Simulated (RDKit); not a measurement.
Input for RDKit: UFF on CH3Cl (SMILES CCl).

```python
from rdkit import Chem
from rdkit.Chem import AllChem, rdDetermineBonds

blocks = [
'''5

C    -0.53613394   -0.74342563    3.83314807
Cl   -0.53320458    0.99395883    3.37559184
H    -0.54066501   -1.32820255    2.91836115
H     0.35818751   -0.94166853    4.41577112
H    -1.42764623   -0.93715070    4.42159179
''',
]
mol = None
for b in blocks:
    f = Chem.MolFromXYZBlock(b)
    rdDetermineBonds.DetermineBonds(f, charge=0)
    mol = f if mol is None else Chem.CombineMols(mol, f)
Chem.SanitizeMol(mol)
print(Chem.MolToSmiles(Chem.RemoveHs(mol)))
ff = AllChem.UFFGetMoleculeForceField(mol, vdwThresh=100.0, ignoreInterfragInteractions=False)
e = ff.CalcEnergy()
print(f'UFF energy {e:.6f} kcal/mol')
```

Output:

```
CCl
UFF energy 0.811573 kcal/mol
```

The run finished.

Cost: very roughly 0.010 core-seconds.
